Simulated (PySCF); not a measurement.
Gas-phase reaction: H2CSiH2 + C4H10 (isobutane) → CH3SiH3 + C4H8 (trans-2-butene)

Method: PySCF energies plus ideal-gas RRHO corrections (1 bar). † marks an energy on the PBE0/def2-TZVP geometry and frequencies. MP2 freezes the core. All species are closed-shell singlets. H2CSiH2: computed as isolated molecules; such fragments, hydroxides, amides, oligomers or adducts are transient or little studied in the gas. MP2 isn't extrapolated to the basis-set limit.

MP2/def2-TZVPP† gives ΔH°(298 K) = -94 kJ.

What do LDA/def2-TZVP†, M06-2X/def2-TZVP†, ωB97X-V/def2-TZVP† give?

LDA/def2-TZVP†: -87 kJ; M06-2X/def2-TZVP†: -101 kJ; ωB97X-V/def2-TZVP†: -106 kJ. For scale, ΔH°(298 K) is -94 kJ at this level, -102 kJ at ωB97M-V/def2-TZVP†, and runs from -132 to -83 kJ over the 18 levels computed.
